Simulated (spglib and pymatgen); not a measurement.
K₄SiO₄ in P2₁/c

Space group P2₁/c (No. 14); a = 10.3309 Å, b = 6.4209 Å, c = 10.3168 Å, α = 90.00°, β = 112.63°, γ = 90.00°

```tsv
atom	site	symmetry	x	y	z
K	4e	1	0.3673	0.1661	0.3884
K	4e	1	0.0635	0.9072	0.1991
K	4e	1	0.1595	0.3903	0.0830
K	4e	1	0.5710	0.1872	0.2015
Si	4e	1	0.7588	0.1321	0.0095
O	4e	1	0.9115	0.2353	0.0308
O	4e	1	0.7783	0.0013	0.1537
O	4e	1	0.3568	0.6770	0.0153
O	4e	1	0.2997	0.0226	0.1302
```

Q: Generate every atomic position in the conventional cell.

A: 36 atoms, in fractional coordinates:

| atom | x | y | z |
|---|---|---|---|
| K | 0.3673 | 0.1661 | 0.3884 |
| K | 0.3673 | 0.3339 | 0.8884 |
| K | 0.6327 | 0.6661 | 0.1116 |
| K | 0.6327 | 0.8339 | 0.6116 |
| K | 0.0635 | 0.5928 | 0.6991 |
| K | 0.0635 | 0.9072 | 0.1991 |
| K | 0.9365 | 0.0928 | 0.8009 |
| K | 0.9365 | 0.4072 | 0.3009 |
| K | 0.1595 | 0.1097 | 0.5830 |
| K | 0.1595 | 0.3903 | 0.0830 |
| K | 0.8405 | 0.6097 | 0.9170 |
| K | 0.8405 | 0.8903 | 0.4170 |
| K | 0.4290 | 0.6872 | 0.2985 |
| K | 0.4290 | 0.8128 | 0.7985 |
| K | 0.5710 | 0.1872 | 0.2015 |
| K | 0.5710 | 0.3128 | 0.7015 |
| Si | 0.2412 | 0.6321 | 0.4905 |
| Si | 0.2412 | 0.8679 | 0.9905 |
| Si | 0.7588 | 0.1321 | 0.0095 |
| Si | 0.7588 | 0.3679 | 0.5095 |
| O | 0.0885 | 0.7353 | 0.4692 |
| O | 0.0885 | 0.7647 | 0.9692 |
| O | 0.9115 | 0.2353 | 0.0308 |
| O | 0.9115 | 0.2647 | 0.5308 |
| O | 0.2217 | 0.5013 | 0.3463 |
| O | 0.2217 | 0.9987 | 0.8463 |
| O | 0.7783 | 0.0013 | 0.1537 |
| O | 0.7783 | 0.4987 | 0.6537 |
| O | 0.3568 | 0.6770 | 0.0153 |
| O | 0.3568 | 0.8230 | 0.5153 |
| O | 0.6432 | 0.1770 | 0.4847 |
| O | 0.6432 | 0.3230 | 0.9847 |
| O | 0.2997 | 0.0226 | 0.1302 |
| O | 0.2997 | 0.4774 | 0.6302 |
| O | 0.7003 | 0.5226 | 0.3698 |
| O | 0.7003 | 0.9774 | 0.8698 |

Coordinates from mp-18700 of the Materials Project (computed, not measured). (spglib and pymatgen; tolerance 0.01 Å.)
